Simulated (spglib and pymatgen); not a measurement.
A powder of LaInPt is hexagonal.

Simulated powder pattern, Cu Kα, λ = 1.54184 Å (kinematic, ideal powder, no thermal factors, no anomalous dispersion; the 18 strongest lines at most, above 1 %, up to 2θ = 90°):

| 2θ (°) | I/Imax (%) |
|---|---|
| 23.04 | 22 |
| 25.11 | 11 |
| 31.53 | 63 |
| 34.33 | 100 |
| 35.52 | 32 |
| 40.47 | 37 |
| 41.75 | 45 |
| 43.24 | 27 |
| 47.08 | 11 |
| 54.09 | 11 |
| 57.15 | 16 |
| 60.71 | 23 |
| 63.79 | 13 |
| 64.72 | 30 |
| 65.83 | 7.9 |
| 68.05 | 8.1 |
| 73.58 | 11 |
| 80.20 | 13 |

Problem. Index the lines and give the lattice centring and cell parameters.

Solution. Centring P, a = b = 7.7209 Å, c = 4.1845 Å, α = β = 90.00°, γ = 120.00°. Lines: 23.04° (1 1 -2 0), 25.11° (1 0 -1 1), 31.53° (1 1 -2 1), 34.33° (2 0 -2 1), 35.52° (2 1 -3 0), 40.47° (3 0 -3 0), 41.75° (2 1 -3 1), 43.24° (0002), 47.08° (2 2 -4 0), 54.09° (3 1 -4 1), 57.15° (2 1 -3 2), 60.71° (3 0 -3 2), 63.79° (4 1 -5 0), 64.72° (3 2 -5 1), 65.83° (2 2 -4 2), 68.05° (4 1 -5 1), 73.58° (2 0 -2 3), 80.20° (4 1 -5 2). The structure behind the pattern has space group P-62m (No. 189); the lines alone need not fix it.

The structure is the DFT-relaxed one (GGA, GGA+U or r2SCAN) of Materials Project entry mp-20451. Worked out with spglib and pymatgen to 0.01 Å.
